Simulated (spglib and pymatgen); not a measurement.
Total pair distribution g(r) of the ideal crystal, all pairs weighted alike, broadened by a Gaussian of σ = 0.08 Å:

```
r (Å) | g(r)
      1.6 |  0.00
      1.7 |  0.02
      1.8 | #### 0.47
      1.9 | ################## 2.13
      2.0 | ################# 2.03
      2.1 | ### 0.41
      2.2 |  0.02
      2.3 |  0.00
      2.4 |  0.00
      2.5 | # 0.08
      2.6 | ######## 0.98
      2.7 | ############################ 3.26
      2.8 | ######################## 2.78
      2.9 | ##### 0.58
      3.0 |  0.03
      3.1 | # 0.11
      3.2 | ############ 1.37
      3.3 | ############################## 3.48
      3.4 | ################ 1.86
      3.5 | ## 0.21
      3.6 |  0.04
      3.7 | #### 0.45
      3.8 | ############ 1.44
      3.9 | ############# 1.53
      4.0 | ############### 1.73
      4.1 | ######### 1.09
      4.2 | # 0.16
      4.3 |  0.01
      4.4 |  0.01
      4.5 | # 0.17
      4.6 | ######### 1.03
      4.7 | ############## 1.60
      4.8 | ###### 0.66
      4.9 | ### 0.35
      5.0 | ########### 1.27
      5.1 | ########## 1.21
      5.2 | #### 0.41
      5.3 | ############# 1.49
      5.4 | ######################## 2.78
      5.5 | ########## 1.16
      5.6 | ####### 0.79
      5.7 | ################### 2.23
      5.8 | ############# 1.55
      5.9 | ##### 0.63
      6.0 | ######### 1.06
```

Task: Which structure gives this pair distribution?
A) RbTlF4, Pbcm (No. 57), a = 6.2220 Å, b = 8.2928 Å, c = 8.4260 Å, α = β = γ = 90.00°
B) TiTl2O3, Pnma (No. 62), a = 12.5704 Å, b = 3.8219 Å, c = 9.7416 Å, α = β = γ = 90.00°
C) RbTlF4, Pca2₁ (No. 29), a = 8.4512 Å, b = 6.3389 Å, c = 8.6267 Å, α = β = γ = 90.00°
D) TiTl3F6, Fm-3m (No. 225), a = b = c = 9.3126 Å, α = β = γ = 90.00°

Result: D, TiTl3F6, Fm-3m (No. 225), a = b = c = 9.3126 Å, α = β = γ = 90.00°

Other candidates: RbTlF4, DFT-relaxed, Materials Project mp-27210; TiTl2O3, DFT-relaxed, Materials Project mp-17986; RbTlF4, DFT-relaxed, Materials Project mp-1191979.

Structure: Materials Project mp-15635, relaxed with DFT. By spglib and pymatgen, symprec 0.01 Å.
